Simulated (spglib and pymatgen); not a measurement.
KVH$_{6}$SO$_{9}$ structure problem

Space group P2₁ (No. 4); a = 6.281 Å, b = 9.951 Å, c = 6.624 Å, α = 90.00°, β = 107.11°, γ = 90.00°

```csv
atom,site,symmetry,x,y,z
K,2a,1,0.3000,0.1532,0.8128
V,2a,1,0.6115,0.0024,0.3775
H,2a,1,0.2375,0.7160,0.3068
H,2a,1,0.1997,0.5825,0.1797
H,2a,1,0.4637,0.2662,0.3371
H,2a,1,0.0304,0.3560,0.3132
H,2a,1,0.8872,0.3521,0.0772
H,2a,1,0.6859,0.2665,0.2584
S,2a,1,0.0752,0.0025,0.2633
O,2a,1,0.0307,0.0813,0.0690
O,2a,1,0.0720,0.5497,0.6055
O,2a,1,0.5366,0.9409,0.1363
O,2a,1,0.3063,0.0332,0.4098
O,2a,1,0.0508,0.8569,0.2223
O,2a,1,0.5559,0.2097,0.2703
O,2a,1,0.3002,0.6248,0.3072
O,2a,1,0.8755,0.3649,0.2201
O,2a,1,0.3226,0.3657,0.4652
```

Primitive lattice vectors (Å):
```
 6.2813   0.0000   0.0000
 0.0000   9.9509   0.0000
-1.9494   0.0000   6.3310
```

**Question.** Compute the reciprocal basis b1, b2, b3 (a_i·b_j = 2π δ_ij).

**Answer.** rows in 1/Å:
```
1.0003  0.0000  0.3080
0.0000  0.6314  0.0000
0.0000  0.0000  0.9924
```

Zone volume 0.6268 Å⁻³.

**Question.** Reduce the Γ-centred 7×5×7 Monkhorst–Pack mesh by symmetry and time reversal: how many points are left?

**Answer.** 75 of 245.

Coordinates from mp-560059 of the Materials Project (computed, not measured). (spglib and pymatgen; tolerance 0.01 Å.)
